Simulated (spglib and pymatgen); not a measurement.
## V₅P₃: one structure

This cell was written in a non-standard basis with a shifted origin.

```
V5P3
1.0
    0.79210     8.10293     2.11478
   -0.63688    -4.29554     5.38435
    3.26396    -2.37082     7.38126
P V
6 10
Direct
  0.05610   0.52141   0.03228
  0.28380   0.36296   0.80458
  0.28380   0.24911   0.30458
  0.66995   0.24911   0.91843
  0.66995   0.52141   0.41843
  0.05610   0.40756   0.53228
  0.33662   0.38526   0.50176
  0.66995   0.88056   0.41843
  0.00329   0.38526   0.83510
  0.41525   0.88056   0.67313
  0.66995   0.88996   0.91843
  0.92465   0.64466   0.16373
  0.00329   0.88526   0.33510
  0.33662   0.88526   0.00176
  0.41525   0.12586   0.17313
  0.92465   0.88996   0.66373
```

**Question.** What is the symmetry of this crystal? Give space group, standard cell and sites.

**Answer.** Hexagonal, point group 6/mmm, Pearson symbol hP16; the primitive cell holds 16 atoms. Sites, in one of the equivalent choices of origin:

Space group P6₃/mcm (No. 193); a = 6.9173 Å, b = 6.9173 Å, c = 4.7863 Å, α = 90.00°, β = 90.00°, γ = 120.00°

| atom | site | symmetry | x | y | z |
|---|---|---|---|---|---|
| V | 4d | 3.2 | 0.3333 | 0.6667 | 0.0000 |
| V | 6g | m2m | 0.2547 | 0.2547 | 0.2500 |
| P | 6g | m2m | 0.6138 | 0.6138 | 0.2500 |

Structure: Materials Project mp-1188605, relaxed with DFT. By spglib and pymatgen, symprec 0.01 Å.
